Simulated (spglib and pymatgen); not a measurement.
A powder of Tm2Ga3Fe14 is hexagonal.

Simulated powder pattern, Cu Kα1, λ = 1.54056 Å (kinematic, ideal powder, no thermal factors, no anomalous dispersion; the 18 strongest lines at most, above 1 %, up to 2θ = 90°):

```
2θ (°)  I/Imax (%)
------  ----------
24.70          6.3
26.46          6.5
30.14           41
34.78          8.4
36.53           40
40.90           22
42.43           55
42.79          100
43.84           28
46.34           11
48.06           15
58.35          8.1
61.84           13
62.66           17
64.63          7.5
70.07           19
77.63           18
79.85           17
```

**Question.** What lattice and cell parameters give these lines?

**Answer.** Centring P, a = 8.5138 Å, b = 8.5138 Å, c = 8.2528 Å, α = 90.00°, β = 90.00°, γ = 120.00°. Lines: 24.70° (1 0 -1 2), 26.46° (2 0 -2 1), 30.14° (1 1 -2 2), 34.78° (1 0 -1 3), 36.53° (3 0 -3 0), 40.90° (2 0 -2 3), 42.43° (2 2 -4 0), 42.79° (3 0 -3 2), 43.84° (0004), 46.34° (2 1 -3 3), 48.06° (2 2 -4 2), 58.35° (3 0 -3 4), 61.84° (4 1 -5 2), 62.66° (2 2 -4 4), 64.63° (3 2 -5 3), 70.07° (3 3 -6 2), 77.63° (6 0 -6 0), 79.85° (3 0 -3 6). The structure behind the pattern has space group P6₃/mmc (No. 194); the lines alone need not fix it.

Structure: Materials Project mp-1197720, relaxed with DFT. Worked out with spglib and pymatgen to 0.01 Å.
